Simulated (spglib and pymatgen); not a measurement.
Sc7CoCl12: a form to analyse

```yaml
crystal:
  lattice:
    - [6.61732, 3.82051, 3.08485]
    - [-6.61732, 3.82051, 3.08485]
    - [0.00000, -7.64103, 3.08485]
  atoms:
    - { symbol: Sc, position: [0.02192, 0.31026, 0.10141] }
    - { symbol: Sc, position: [0.97808, 0.68974, 0.89859] }
    - { symbol: Sc, position: [0.10141, 0.02192, 0.31026] }
    - { symbol: Sc, position: [0.89859, 0.97808, 0.68974] }
    - { symbol: Sc, position: [0.31026, 0.10141, 0.02192] }
    - { symbol: Sc, position: [0.68974, 0.89859, 0.97808] }
    - { symbol: Sc, position: [0.50000, 0.50000, 0.50000] }
    - { symbol: Co, position: [0.00000, 0.00000, 0.00000] }
    - { symbol: Cl, position: [0.16820, 0.38525, 0.46205] }
    - { symbol: Cl, position: [0.83180, 0.61475, 0.53795] }
    - { symbol: Cl, position: [0.46205, 0.16820, 0.38525] }
    - { symbol: Cl, position: [0.53795, 0.83180, 0.61475] }
    - { symbol: Cl, position: [0.38525, 0.46205, 0.16820] }
    - { symbol: Cl, position: [0.61475, 0.53795, 0.83180] }
    - { symbol: Cl, position: [0.92914, 0.32275, 0.77965] }
    - { symbol: Cl, position: [0.07086, 0.67725, 0.22035] }
    - { symbol: Cl, position: [0.77965, 0.92914, 0.32275] }
    - { symbol: Cl, position: [0.22035, 0.07086, 0.67725] }
    - { symbol: Cl, position: [0.32275, 0.77965, 0.92914] }
    - { symbol: Cl, position: [0.67725, 0.22035, 0.07086] }
```

Compute the reciprocal basis b1, b2, b3 (a_i·b_j = 2π δ_ij).

rows in 1/Å:
```
 0.4748   0.2741   0.6789
-0.4748   0.2741   0.6789
 0.0000  -0.5482   0.6789
```

Zone volume 0.5301 Å⁻³.

How many irreducible k-points remain of a Γ-centred 6×6×6 mesh, with time reversal?

40 of 216.

Structure: Materials Project mp-1189852, relaxed with DFT. Worked out with spglib and pymatgen to 0.01 Å.
